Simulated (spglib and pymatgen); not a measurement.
Space group P-1 (No. 2); a = 6.5308 Å, b = 6.5418 Å, c = 9.7367 Å, α = 72.10°, β = 80.04°, γ = 66.93°

| atom | site | symmetry | x | y | z |
|---|---|---|---|---|---|
| K | 2i | 1 | 0.7771 | 0.0410 | 0.3837 |
| K | 2i | 1 | 0.7397 | 0.5867 | 0.1694 |
| K | 2i | 1 | 0.2408 | 0.7611 | 0.0263 |
| K | 2i | 1 | 0.2738 | 0.5142 | 0.4411 |
| Hf | 2i | 1 | 0.2786 | 0.1539 | 0.2455 |
| O | 2i | 1 | 0.0388 | 0.2897 | 0.3776 |
| O | 2i | 1 | 0.5409 | 0.1566 | 0.6471 |
| O | 2i | 1 | 0.4647 | 0.3424 | 0.1927 |
| O | 2i | 1 | 0.1379 | 0.1607 | 0.0820 |

### Question
Which lines does a powder of this crystal give with Ag Kα radiation (λ = 0.560885 Å)?

### Answer
Simulated powder pattern, Ag Kα, λ = 0.560885 Å (kinematic, ideal powder, no thermal factors, no anomalous dispersion; the 30 strongest lines at most, above 1 %, up to 2θ = 30°):

```json
[
 {"2θ (°)": "5.54", "d (Å)": "5.804", "I/Imax (%)": "24", "hkl": "(010)"},
 {"2θ (°)": "5.71", "d (Å)": "5.633", "I/Imax (%)": "100", "hkl": "(011)"},
 {"2θ (°)": "6.13", "d (Å)": "5.242", "I/Imax (%)": "19", "hkl": "(111)"},
 {"2θ (°)": "6.16", "d (Å)": "5.219", "I/Imax (%)": "58", "hkl": "(110)"},
 {"2θ (°)": "6.21", "d (Å)": "5.176", "I/Imax (%)": "79", "hkl": "(101)"},
 {"2θ (°)": "6.56", "d (Å)": "4.900", "I/Imax (%)": "76", "hkl": "(-1 0 1)"},
 {"2θ (°)": "6.95", "d (Å)": "4.624", "I/Imax (%)": "50", "hkl": "(002)"},
 {"2θ (°)": "7.28", "d (Å)": "4.418", "I/Imax (%)": "57", "hkl": "(0 -1 1)"},
 {"2θ (°)": "7.84", "d (Å)": "4.101", "I/Imax (%)": "44", "hkl": "(112)"},
 {"2θ (°)": "7.91", "d (Å)": "4.068", "I/Imax (%)": "20", "hkl": "(1 1 -1)"},
 {"2θ (°)": "9.00", "d (Å)": "3.575", "I/Imax (%)": "25", "hkl": "(1 -1 0)"},
 {"2θ (°)": "10.01", "d (Å)": "3.213", "I/Imax (%)": "27", "hkl": "(211)"},
 {"2θ (°)": "10.44", "d (Å)": "3.081", "I/Imax (%)": "60", "hkl": "(013)"},
 {"2θ (°)": "10.47", "d (Å)": "3.073", "I/Imax (%)": "28", "hkl": "(113)"},
 {"2θ (°)": "10.55", "d (Å)": "3.050", "I/Imax (%)": "92", "hkl": "(1 1 -2)"},
 {"2θ (°)": "10.71", "d (Å)": "3.005", "I/Imax (%)": "84", "hkl": "(021)"},
 {"2θ (°)": "10.73", "d (Å)": "2.999", "I/Imax (%)": "86", "hkl": "(200)"},
 {"2θ (°)": "11.39", "d (Å)": "2.826", "I/Imax (%)": "19", "hkl": "(2 1 -1)"},
 {"2θ (°)": "11.45", "d (Å)": "2.811", "I/Imax (%)": "23", "hkl": "(103)"},
 {"2θ (°)": "11.81", "d (Å)": "2.726", "I/Imax (%)": "80", "hkl": "(221)"},
 {"2θ (°)": "12.06", "d (Å)": "2.669", "I/Imax (%)": "77", "hkl": "(1 -1 2)"},
 {"2θ (°)": "12.90", "d (Å)": "2.497", "I/Imax (%)": "66", "hkl": "(-1 1 3)"},
 {"2θ (°)": "12.96", "d (Å)": "2.484", "I/Imax (%)": "45", "hkl": "(213)"},
 {"2θ (°)": "14.40", "d (Å)": "2.238", "I/Imax (%)": "22", "hkl": "(-1 2 2)+(2 -1 1)"},
 {"2θ (°)": "16.95", "d (Å)": "1.903", "I/Imax (%)": "39", "hkl": "(1 3 -1)"},
 {"2θ (°)": "17.58", "d (Å)": "1.835", "I/Imax (%)": "39", "hkl": "(3 1 -2)"},
 {"2θ (°)": "17.83", "d (Å)": "1.810", "I/Imax (%)": "24", "hkl": "(234)+(332)"},
 {"2θ (°)": "17.95", "d (Å)": "1.798", "I/Imax (%)": "59", "hkl": "(-2 2 1)+(105)"},
 {"2θ (°)": "18.57", "d (Å)": "1.738", "I/Imax (%)": "19", "hkl": "(-1 0 5)"},
 {"2θ (°)": "18.71", "d (Å)": "1.725", "I/Imax (%)": "24", "hkl": "(034)+(303)"}
]
```

Coordinates from mp-1211649 of the Materials Project (computed, not measured). By spglib and pymatgen, symprec 0.01 Å.
